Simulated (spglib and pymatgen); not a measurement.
Hf₉GeMo₄: one structure

A powder of Hf9GeMo4 is hexagonal.

Simulated powder pattern, Fe Kα, λ = 1.93735 Å (kinematic, ideal powder, no thermal factors, no anomalous dispersion; the 18 strongest lines at most, above 1 %, up to 2θ = 90°):

```tsv
2θ (°)	I/Imax (%)
40.01	45
40.03	16
42.17	22
42.21	9.4
45.67	18
47.65	54
48.28	100
50.15	38
53.18	19
53.25	28
60.12	5.4
68.65	5.7
76.11	6.9
78.60	8.3
82.03	28
84.48	13
85.83	28
86.39	30
```

Task: Index the lines and give the lattice centring and cell parameters.

Result: Centring P, a = 8.6462 Å, b = 8.6462 Å, c = 8.6567 Å, α = 90.00°, β = 90.00°, γ = 120.00°. Lines: 40.01° (2 0 -2 2), 40.03° (2 1 -3 0), 42.17° (1 0 -1 3), 42.21° (2 1 -3 1), 45.67° (3 0 -3 0), 47.65° (3 0 -3 1), 48.28° (2 1 -3 2), 50.15° (2 0 -2 3), 53.18° (0004), 53.25° (2 2 -4 0), 60.12° (2 2 -4 2), 68.65° (3 2 -5 0), 76.11° (2 0 -2 5), 78.60° (2 2 -4 4), 82.03° (3 2 -5 3), 84.48° (3 3 -6 0), 85.83° (3 0 -3 5), 86.39° (5 0 -5 2). The structure behind the pattern has space group P6₃/mmc (No. 194); the lines alone need not fix it.

The structure is the DFT-relaxed one (GGA, GGA+U or r2SCAN) of Materials Project entry mp-1193359. By spglib and pymatgen, symprec 0.01 Å.
